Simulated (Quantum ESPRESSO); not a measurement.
# SiC(10-10), H on both faces: a series in the number of layers, part 7 of 11

What law, if any, do the results for SiC(10-10), H on both faces follow against the number of layers?

Quantum ESPRESSO 7.5; plane-wave DFT, PBE, GBRV ultrasoft pseudopotentials.

So far. Step 8 (Potential by pp.x, 2 layers): The slope in the vacuum is 0.100 eV/Å for an applied 0.10 V/Å, as it should be. Step 10 (Bands along a path, 2 layers): Along this path the valence top lies at Γ and the conduction bottom between Γ and X.

### 11. Relaxing the ions, 3 layers

System of this step: SiC(10-10), H on both faces, 3 layers. The cell holds 16 atoms: 4 H, 6 Si and 6 C. Its edges and angles: a = 3.091 Å, b = 5.073 Å, c = 25.022 Å, α = 90.0°, β = 90.0°, γ = 90.0°. It derives from SiC. Vacuum lies along c.

m1.relax.in reads:

```
&control
  prefix = 'm1.relax'
  outdir = './out'
  pseudo_dir = './pseudo'
  nstep = 80
  forc_conv_thr = 0.0006
  calculation = 'relax'
/
&system
  ibrav = 0
  nat = 16
  ntyp = 3
  ecutwfc = 40
  ecutrho = 200
  occupations = 'smearing'
  smearing = 'fd'
  degauss = 0.002
/
&electrons
  conv_thr = 1e-08
  mixing_beta = 0.4
  electron_maxstep = 120
  mixing_mode = 'plain'
/
&ions
/
ATOMIC_SPECIES
  H   1.0080  h_pbe_v1.4.uspp.F.UPF
  Si  28.0850  si_pbe_v1.uspp.F.UPF
  C   12.0110  c_pbe_v1.2.uspp.F.UPF
CELL_PARAMETERS angstrom
  3.09138715100000 0.00000000000000 0.00000000000000
  0.00000000000000 5.07286053700000 0.00000000000000
  0.00000000000000 0.00000000000000 25.02241617578724
ATOMIC_POSITIONS crystal
  H   0.500000000000 0.402943906900 0.319815384243
  H   0.500000000000 0.948947499500 0.333000098371
  Si  0.500000000000 0.500000000000 0.375191183579
  C   0.500000000000 0.875000000000 0.375191183579
  Si  0.000000000000 0.000000000000 0.410850845401
  C   0.000000000000 0.375000000000 0.410850845401
  Si  0.000000000000 0.500000000000 0.482170169089
  C   0.000000000000 0.875000000000 0.482170169089
  Si  0.500000000000 0.000000000000 0.517829830911
  C   0.500000000000 0.375000000000 0.517829830911
  Si  0.500000000000 0.500000000000 0.589149154599
  C   0.500000000000 0.875000000000 0.589149154599
  Si  0.000000000000 0.000000000000 0.624808816421
  C   0.000000000000 0.375000000000 0.624808816421
  H   0.000000000000 0.448947499500 0.666999901629
  H   0.000000000000 0.902943906900 0.680184615757
K_POINTS automatic
  8 4 1 0 0 0
```

Launch:

```sh
> OMP_NUM_THREADS=1 mpirun -n 4 pw.x -nk 2 -in m1.relax.in > m1.relax.out
```

Log:

```text
[banner, memory and clock lines left out]
Program PWSCF v.7.5 starts
[...]
Message from routine setup:
[...]
number of electrons       =        52.00
     number of Kohn-Sham states=           31
     kinetic-energy cutoff     =      40.0000  Ry
     charge density cutoff     =     200.0000  Ry
[...]
number of k points=    15  Fermi-Dirac smearing, width (Ry)=  0.0020
[...]
Dense  grid:   126397 G-vectors     FFT dimensions: (  30,  48, 216)
[...]
negative rho (up, down):  1.276E-03 0.000E+00
     Starting wfcs are   52 randomized atomic wfcs
[...]
negative rho (up, down):  1.103E-03 0.000E+00
[...]
estimated scf accuracy    <       2.89098525 Ry
[...]
negative rho (up, down):  1.235E-03 0.000E+00
[...]
estimated scf accuracy    <       0.16853975 Ry
[...]
negative rho (up, down):  1.379E-03 0.000E+00
[...]
estimated scf accuracy    <       0.04664483 Ry
[...]
negative rho (up, down):  1.505E-03 0.000E+00
[...]
estimated scf accuracy    <       0.01293034 Ry
[...]
negative rho (up, down):  1.544E-03 0.000E+00
[...]
estimated scf accuracy    <       0.00141730 Ry
[...]
negative rho (up, down):  1.565E-03 0.000E+00
[...]
estimated scf accuracy    <       0.00008705 Ry
[...]
negative rho (up, down):  1.577E-03 0.000E+00
[...]
estimated scf accuracy    <       0.00001014 Ry
[...]
negative rho (up, down):  1.585E-03 0.000E+00
[...]
estimated scf accuracy    <       0.00000103 Ry
[...]
negative rho (up, down):  1.590E-03 0.000E+00
[...]
estimated scf accuracy    <       0.00000056 Ry
[...]
negative rho (up, down):  1.593E-03 0.000E+00
[...]
estimated scf accuracy    <       0.00000006 Ry
[...]
negative rho (up, down):  1.595E-03 0.000E+00
[...]
estimated scf accuracy    <       0.00000003 Ry
[...]
negative rho (up, down):  1.598E-03 0.000E+00
[...]
the Fermi energy is     1.6070 ev
!    total energy              =    -131.36883733 Ry
     estimated scf accuracy    <          4.3E-09 Ry
     smearing contrib. (-TS)   =       0.00000000 Ry
     internal energy E=F+TS    =    -131.36883733 Ry
[...]
one-electron contribution =   -2017.37062819 Ry
     hartree contribution      =    1023.42686389 Ry
     xc contribution           =     -51.30283325 Ry
     ewald contribution        =     913.87776022 Ry
     convergence has been achieved in  12 iterations
     negative rho (up, down):  1.598E-03 0.000E+00
[...]
Total force =     0.064240     Total SCF correction =     0.000132
[...]
negative rho (up, down):  1.614E-03 0.000E+00
[...]
negative rho (up, down):  1.603E-03 0.000E+00
[...]
estimated scf accuracy    <       0.00039889 Ry
[...]
negative rho (up, down):  1.600E-03 0.000E+00
[...]
estimated scf accuracy    <       0.00009987 Ry
[...]
negative rho (up, down):  1.597E-03 0.000E+00
[...]
estimated scf accuracy    <       0.00002943 Ry
[...]
negative rho (up, down):  1.596E-03 0.000E+00
[...]
estimated scf accuracy    <       0.00000285 Ry
[...]
negative rho (up, down):  1.596E-03 0.000E+00
[...]
estimated scf accuracy    <       0.00000052 Ry
[...]
negative rho (up, down):  1.596E-03 0.000E+00
[...]
estimated scf accuracy    <       0.00000003 Ry
[...]
negative rho (up, down):  1.596E-03 0.000E+00
[...]
the Fermi energy is     1.5500 ev
!    total energy              =    -131.37129286 Ry
     estimated scf accuracy    <          9.1E-09 Ry
     smearing contrib. (-TS)   =       0.00000000 Ry
     internal energy E=F+TS    =    -131.37129286 Ry
[...]
one-electron contribution =   -2018.36359187 Ry
     hartree contribution      =    1023.82735109 Ry
     xc contribution           =     -51.30810096 Ry
     ewald contribution        =     914.47304888 Ry
     convergence has been achieved in   7 iterations
     negative rho (up, down):  1.596E-03 0.000E+00
[...]
Total force =     0.021981     Total SCF correction =     0.000232
[...]
negative rho (up, down):  1.599E-03 0.000E+00
[...]
negative rho (up, down):  1.597E-03 0.000E+00
[...]
estimated scf accuracy    <       0.00012575 Ry
[...]
negative rho (up, down):  1.596E-03 0.000E+00
[...]
estimated scf accuracy    <       0.00003479 Ry
[...]
negative rho (up, down):  1.595E-03 0.000E+00
[...]
estimated scf accuracy    <       0.00000568 Ry
[...]
negative rho (up, down):  1.595E-03 0.000E+00
[...]
estimated scf accuracy    <       0.00000081 Ry
[...]
negative rho (up, down):  1.595E-03 0.000E+00
[...]
estimated scf accuracy    <       0.00000019 Ry
[...]
negative rho (up, down):  1.595E-03 0.000E+00
[...]
estimated scf accuracy    <       0.00000002 Ry
[...]
negative rho (up, down):  1.595E-03 0.000E+00
[...]
the Fermi energy is     1.5428 ev
!    total energy              =    -131.37178060 Ry
     estimated scf accuracy    <          9.5E-10 Ry
     smearing contrib. (-TS)   =       0.00000000 Ry
     internal energy E=F+TS    =    -131.37178060 Ry
[...]
one-electron contribution =   -2019.23526576 Ry
     hartree contribution      =    1024.26342099 Ry
     xc contribution           =     -51.31226888 Ry
     ewald contribution        =     914.91233306 Ry
     convergence has been achieved in   7 iterations
     negative rho (up, down):  1.595E-03 0.000E+00
[...]
Total force =     0.014526     Total SCF correction =     0.000042
[...]
negative rho (up, down):  1.599E-03 0.000E+00
[...]
negative rho (up, down):  1.597E-03 0.000E+00
[...]
estimated scf accuracy    <       0.00013817 Ry
[...]
negative rho (up, down):  1.595E-03 0.000E+00
[...]
estimated scf accuracy    <       0.00001645 Ry
[...]
negative rho (up, down):  1.595E-03 0.000E+00
[...]
estimated scf accuracy    <       0.00000487 Ry
[...]
negative rho (up, down):  1.594E-03 0.000E+00
[...]
estimated scf accuracy    <       0.00000096 Ry
[...]
negative rho (up, down):  1.595E-03 0.000E+00
[...]
estimated scf accuracy    <       0.00000014 Ry
[...]
negative rho (up, down):  1.595E-03 0.000E+00
[...]
estimated scf accuracy    <       0.00000006 Ry
[...]
negative rho (up, down):  1.595E-03 0.000E+00
[...]
estimated scf accuracy    <          1.1E-09 Ry
[...]
negative rho (up, down):  1.595E-03 0.000E+00
[...]
estimated scf accuracy    <          2.0E-09 Ry
[...]
negative rho (up, down):  1.595E-03 0.000E+00
[...]
the Fermi energy is     1.5399 ev
[...]
estimated scf accuracy    <       0.00000008 Ry
[...]
negative rho (up, down):  1.595E-03 0.000E+00
[...]
estimated scf accuracy    <       0.00000001 Ry
[...]
negative rho (up, down):  1.595E-03 0.000E+00
[...]
estimated scf accuracy    <          8.3E-10 Ry
[...]
negative rho (up, down):  1.595E-03 0.000E+00
[...]
estimated scf accuracy    <          8.3E-10 Ry
[...]
negative rho (up, down):  1.596E-03 0.000E+00
[...]
the Fermi energy is     1.5434 ev
!    total energy              =    -131.37226034 Ry
     estimated scf accuracy    <          7.7E-11 Ry
     smearing contrib. (-TS)   =       0.00000000 Ry
     internal energy E=F+TS    =    -131.37226034 Ry
[...]
one-electron contribution =   -2021.49712875 Ry
     hartree contribution      =    1025.40779244 Ry
     xc contribution           =     -51.32825834 Ry
     ewald contribution        =     916.04533432 Ry
     convergence has been achieved in   9 iterations
     negative rho (up, down):  1.596E-03 0.000E+00
[...]
Total force =     0.008812     Total SCF correction =     0.000011
[...]
negative rho (up, down):  1.595E-03 0.000E+00
[...]
negative rho (up, down):  1.595E-03 0.000E+00
[...]
estimated scf accuracy    <       0.00004883 Ry
[...]
negative rho (up, down):  1.595E-03 0.000E+00
[...]
estimated scf accuracy    <       0.00000634 Ry
[...]
negative rho (up, down):  1.596E-03 0.000E+00
[...]
estimated scf accuracy    <       0.00000188 Ry
[...]
negative rho (up, down):  1.596E-03 0.000E+00
[...]
estimated scf accuracy    <       0.00000040 Ry
[...]
negative rho (up, down):  1.596E-03 0.000E+00
[...]
estimated scf accuracy    <       0.00000003 Ry
[...]
negative rho (up, down):  1.596E-03 0.000E+00
[...]
estimated scf accuracy    <       0.00000001 Ry
[...]
negative rho (up, down):  1.596E-03 0.000E+00
[...]
estimated scf accuracy    <          2.6E-09 Ry
[...]
negative rho (up, down):  1.596E-03 0.000E+00
[...]
the Fermi energy is     1.5488 ev
!    total energy              =    -131.37237257 Ry
     estimated scf accuracy    <          1.4E-10 Ry
     smearing contrib. (-TS)   =       0.00000000 Ry
     internal energy E=F+TS    =    -131.37237257 Ry
[...]
one-electron contribution =   -2022.80981715 Ry
     hartree contribution      =    1026.06879335 Ry
     xc contribution           =     -51.33496827 Ry
     ewald contribution        =     916.70361951 Ry
     convergence has been achieved in   8 iterations
     negative rho (up, down):  1.596E-03 0.000E+00
[...]
Total force =     0.008160     Total SCF correction =     0.000024
[...]
negative rho (up, down):  1.595E-03 0.000E+00
[...]
negative rho (up, down):  1.595E-03 0.000E+00
[...]
estimated scf accuracy    <       0.00007767 Ry
[...]
negative rho (up, down):  1.595E-03 0.000E+00
[...]
estimated scf accuracy    <       0.00001580 Ry
[...]
negative rho (up, down):  1.595E-03 0.000E+00
[...]
estimated scf accuracy    <       0.00000207 Ry
[...]
negative rho (up, down):  1.596E-03 0.000E+00
[...]
estimated scf accuracy    <       0.00000018 Ry
[...]
negative rho (up, down):  1.596E-03 0.000E+00
[...]
estimated scf accuracy    <       0.00000002 Ry
[...]
negative rho (up, down):  1.596E-03 0.000E+00
[...]
estimated scf accuracy    <          4.8E-09 Ry
[...]
negative rho (up, down):  1.596E-03 0.000E+00
[...]
estimated scf accuracy    <          7.0E-10 Ry
[...]
negative rho (up, down):  1.597E-03 0.000E+00
[...]
estimated scf accuracy    <          1.8E-10 Ry
[...]
negative rho (up, down):  1.597E-03 0.000E+00
[...]
the Fermi energy is     1.5571 ev
!    total energy              =    -131.37251091 Ry
     estimated scf accuracy    <          9.5E-11 Ry
     smearing contrib. (-TS)   =       0.00000000 Ry
     internal energy E=F+TS    =    -131.37251091 Ry
[...]
one-electron contribution =   -2024.99147521 Ry
     hartree contribution      =    1027.16120677 Ry
     xc contribution           =     -51.34409466 Ry
     ewald contribution        =     917.80185219 Ry
     convergence has been achieved in   9 iterations
     negative rho (up, down):  1.597E-03 0.000E+00
[...]
Total force =     0.009157     Total SCF correction =     0.000010
[...]
negative rho (up, down):  1.595E-03 0.000E+00
[...]
negative rho (up, down):  1.594E-03 0.000E+00
[...]
estimated scf accuracy    <       0.00013104 Ry
[...]
negative rho (up, down):  1.593E-03 0.000E+00
[...]
estimated scf accuracy    <       0.00002854 Ry
[...]
negative rho (up, down):  1.594E-03 0.000E+00
[...]
estimated scf accuracy    <       0.00000716 Ry
[...]
negative rho (up, down):  1.594E-03 0.000E+00
[...]
estimated scf accuracy    <       0.00000072 Ry
[...]
negative rho (up, down):  1.595E-03 0.000E+00
[...]
estimated scf accuracy    <       0.00000010 Ry
[...]
negative rho (up, down):  1.595E-03 0.000E+00
[...]
estimated scf accuracy    <       0.00000001 Ry
[...]
negative rho (up, down):  1.595E-03 0.000E+00
[...]
estimated scf accuracy    <          8.1E-09 Ry
[...]
negative rho (up, down):  1.595E-03 0.000E+00
[...]
the Fermi energy is     1.5655 ev
!    total energy              =    -131.37265116 Ry
     estimated scf accuracy    <          1.1E-10 Ry
     smearing contrib. (-TS)   =       0.00000000 Ry
     internal energy E=F+TS    =    -131.37265116 Ry
[...]
one-electron contribution =   -2027.81719235 Ry
     hartree contribution      =    1028.56862934 Ry
     xc contribution           =     -51.35512301 Ry
     ewald contribution        =     919.23103486 Ry
     convergence has been achieved in   8 iterations
     negative rho (up, down):  1.595E-03 0.000E+00
[...]
Total force =     0.008409     Total SCF correction =     0.000015
[...]
negative rho (up, down):  1.594E-03 0.000E+00
[...]
negative rho (up, down):  1.593E-03 0.000E+00
[...]
estimated scf accuracy    <       0.00005594 Ry
[...]
negative rho (up, down):  1.592E-03 0.000E+00
[...]
estimated scf accuracy    <       0.00001380 Ry
[...]
negative rho (up, down):  1.592E-03 0.000E+00
[...]
estimated scf accuracy    <       0.00000102 Ry
[...]
negative rho (up, down):  1.593E-03 0.000E+00
[...]
estimated scf accuracy    <       0.00000030 Ry
[...]
negative rho (up, down):  1.593E-03 0.000E+00
[...]
estimated scf accuracy    <       0.00000019 Ry
[...]
negative rho (up, down):  1.593E-03 0.000E+00
[...]
estimated scf accuracy    <          6.7E-09 Ry
[...]
negative rho (up, down):  1.593E-03 0.000E+00
[...]
estimated scf accuracy    <          1.0E-09 Ry
[...]
negative rho (up, down):  1.593E-03 0.000E+00
[...]
estimated scf accuracy    <          1.5E-10 Ry
[...]
negative rho (up, down):  1.593E-03 0.000E+00
[...]
the Fermi energy is     1.5686 ev
!    total energy              =    -131.37272473 Ry
     estimated scf accuracy    <          3.2E-11 Ry
     smearing contrib. (-TS)   =       0.00000000 Ry
     internal energy E=F+TS    =    -131.37272473 Ry
[...]
one-electron contribution =   -2029.59723672 Ry
     hartree contribution      =    1029.44998140 Ry
     xc contribution           =     -51.36166098 Ry
     ewald contribution        =     920.13619157 Ry
     convergence has been achieved in   9 iterations
     negative rho (up, down):  1.593E-03 0.000E+00
[...]
Total force =     0.004649     Total SCF correction =     0.000012
[...]
negative rho (up, down):  1.593E-03 0.000E+00
[...]
negative rho (up, down):  1.592E-03 0.000E+00
[...]
estimated scf accuracy    <       0.00000692 Ry
[...]
negative rho (up, down):  1.592E-03 0.000E+00
[...]
estimated scf accuracy    <       0.00000106 Ry
[...]
negative rho (up, down):  1.592E-03 0.000E+00
[...]
estimated scf accuracy    <
```

Elapsed: 5.4 min, on 4 MPI ranks of Arm Neoverse V1, shared host; peak memory 0.87 GiB.

Relaxation path:

```
step  energy less that of the first step (eV)  largest force (eV/Å)
   1                                   0.0000                0.8129
   2                                  -0.0334                0.2211
   3                                  -0.0400                0.1650
   4                                  -0.0443                0.1099
   5                                  -0.0466                0.1016
   6                                  -0.0481                0.0888
   7                                  -0.0500                0.1020
   8                                  -0.0519                0.0900
   9                                  -0.0529                0.0444
  10                                  -0.0532                0.0216
  11                                  -0.0532                0.0139
```

The atoms that moved most (Å):

```
atom     dx      dy      dz  length
 H15  0.000  -0.030  -0.045   0.054
  H2  0.000  -0.030   0.045   0.054
  H1  0.000   0.042  -0.019   0.046
 H16  0.000   0.042   0.019   0.046
  C4  0.000  -0.009   0.037   0.038
 C14  0.000  -0.009  -0.037   0.038
 Si3  0.000   0.007   0.027   0.028
Si13  0.000   0.007  -0.027   0.028
```

The relaxation lowers the energy by 3 meV an atom.

This step gave:

| Quantity | Value |
| --- | --- |
| free energy | -1787.4173 eV |
| Fermi energy | 1.565 eV |

### 12. SCF with pw.x, 3 layers

m1.f0.in reads:

```
&control
  prefix = 'm1.f0'
  outdir = './out'
  pseudo_dir = './pseudo'
  calculation = 'scf'
  tprnfor = .true.
  tefield = .true.
  dipfield = .true.
/
&system
  ibrav = 0
  nat = 16
  ntyp = 3
  ecutwfc = 40
  ecutrho = 200
  occupations = 'smearing'
  smearing = 'fd'
  degauss = 0.002
  edir = 3
  emaxpos = 0.97
  eopreg = 0.04
  eamp = 0.0
  nbnd = 30
/
&electrons
  conv_thr = 1e-09
  mixing_beta = 0.4
  electron_maxstep = 120
  mixing_mode = 'plain'
/
ATOMIC_SPECIES
  H   1.0080  h_pbe_v1.4.uspp.F.UPF
  Si  28.0850  si_pbe_v1.uspp.F.UPF
  C   12.0110  c_pbe_v1.2.uspp.F.UPF
CELL_PARAMETERS angstrom
  3.09138715100000 0.00000000000000 0.00000000000000
  0.00000000000000 5.07286053700000 0.00000000000000
  0.00000000000000 0.00000000000000 25.02241617578724
ATOMIC_POSITIONS crystal
  H   0.500000000000 0.411190069800 0.319039608900
  H   0.500000000000 0.943020816100 0.334798312400
  Si  0.500000000000 0.501297137400 0.376272994900
  C   0.500000000000 0.873193582500 0.376683853300
  Si  0.000000000000 0.000467319000 0.410848615100
  C   0.000000000000 0.374170130700 0.410916349700
  Si  0.000000000000 0.498822172000 0.482270402900
  C   0.000000000000 0.874730178800 0.482141211100
  Si  0.500000000000 -0.001177828000 0.517729597100
  C   0.500000000000 0.374730178800 0.517858788900
  Si  0.500000000000 0.500467319000 0.589151384900
  C   0.500000000000 0.874170130700 0.589083650300
  Si  0.000000000000 0.001297137400 0.623727005100
  C   0.000000000000 0.373193582500 0.623316146700
  H   0.000000000000 0.443020816100 0.665201687600
  H   0.000000000000 0.911190069800 0.680960391100
K_POINTS automatic
  8 4 1 0 0 0
```

Launch:

```sh
> OMP_NUM_THREADS=1 mpirun -n 4 pw.x -nk 2 -in m1.f0.in > m1.f0.out
```

Log:

```text
[banner, memory and clock lines left out]
Program PWSCF v.7.5 starts
[...]
number of electrons       =        52.00
     number of Kohn-Sham states=           30
     kinetic-energy cutoff     =      40.0000  Ry
     charge density cutoff     =     200.0000  Ry
[...]
number of k points=    18  Fermi-Dirac smearing, width (Ry)=  0.0020
[...]
Dense  grid:   126397 G-vectors     FFT dimensions: (  27,  45, 216)
[...]
negative rho (up, down):  1.253E-03 0.000E+00
[...]
Starting wfcs are   52 randomized atomic wfcs
[...]
negative rho (up, down):  1.082E-03 0.000E+00
[...]
estimated scf accuracy    <       2.92374162 Ry
[...]
negative rho (up, down):  1.222E-03 0.000E+00
[...]
estimated scf accuracy    <       0.16930231 Ry
[...]
negative rho (up, down):  1.376E-03 0.000E+00
[...]
estimated scf accuracy    <       0.04467383 Ry
[...]
negative rho (up, down):  1.501E-03 0.000E+00
[...]
estimated scf accuracy    <       0.01104039 Ry
[...]
negative rho (up, down):  1.541E-03 0.000E+00
[...]
estimated scf accuracy    <       0.00141153 Ry
[...]
negative rho (up, down):  1.562E-03 0.000E+00
[...]
estimated scf accuracy    <       0.00014209 Ry
[...]
negative rho (up, down):  1.576E-03 0.000E+00
[...]
estimated scf accuracy    <       0.00002815 Ry
[...]
negative rho (up, down):  1.584E-03 0.000E+00
[...]
estimated scf accuracy    <       0.00000942 Ry
[...]
negative rho (up, down):  1.589E-03 0.000E+00
[...]
estimated scf accuracy    <       0.00000057 Ry
[...]
negative rho (up, down):  1.592E-03 0.000E+00
[...]
estimated scf accuracy    <       0.00000032 Ry
[...]
negative rho (up, down):  1.594E-03 0.000E+00
[...]
estimated scf accuracy    <       0.00000005 Ry
[...]
negative rho (up, down):  1.595E-03 0.000E+00
[...]
estimated scf accuracy    <       0.00000005 Ry
[...]
negative rho (up, down):  1.596E-03 0.000E+00
[...]
estimated scf accuracy    <          4.0E-09 Ry
[...]
negative rho (up, down):  1.596E-03 0.000E+00
[...]
Total length         45.3941 bohr
[...]
estimated scf accuracy    <          3.0E-09 Ry
[...]
negative rho (up, down):  1.597E-03 0.000E+00
[...]
Computed dipole along edir(3) :
        Dipole               -0.0000 Ry au,         -0.0001 Debye
        Dipole field         -0.0000 Ry au,
        Potential amp.        0.0000 Ry
        Total length         45.3941 bohr
[...]
the Fermi energy is     1.1977 ev
!    total energy              =    -131.37274720 Ry
     estimated scf accuracy    <          8.6E-11 Ry
     smearing contrib. (-TS)   =       0.00000000 Ry
     internal energy E=F+TS    =    -131.37274720 Ry
[...]
one-electron contribution =   -2029.64429930 Ry
     hartree contribution      =    1029.46691246 Ry
     xc contribution           =     -51.36239116 Ry
     ewald contribution        =     920.16703079 Ry
     electric field correction =       0.00000000 Ry
     convergence has been achieved in  15 iterations
     negative rho (up, down):  1.597E-03 0.000E+00
[...]
Total force =     0.001727     Total SCF correction =     0.000019
[...]
```

Wall time 58 s (4 MPI ranks); peak memory 0.67 GiB.

This step gave:

- Fermi energy: 1.198 eV
- dipole along the normal: -2.08e-5 e·Å
- valence top, on the run's zero: -0.2065 eV
- conduction bottom, on the run's zero: 2.868 eV
- gap by band count: 3.075 eV

[end of part 7 of 11]

[Logs are printed without paths, hosts, clocks, repeated set-up lines and the standing remarks that a program may print on its own settings, such as how far it seeks lower states.]

[Hosts, paths, dates, database ids (printed as entryN), source tags and the programs' standing remarks are cut or masked in the printed files.]

[Maps of the electrostatic potential energy from the unnamed code leave out the sawtooth potential of an applied field or a dipole correction, so their vacuum need not be flat; planar profiles and work functions include it.]
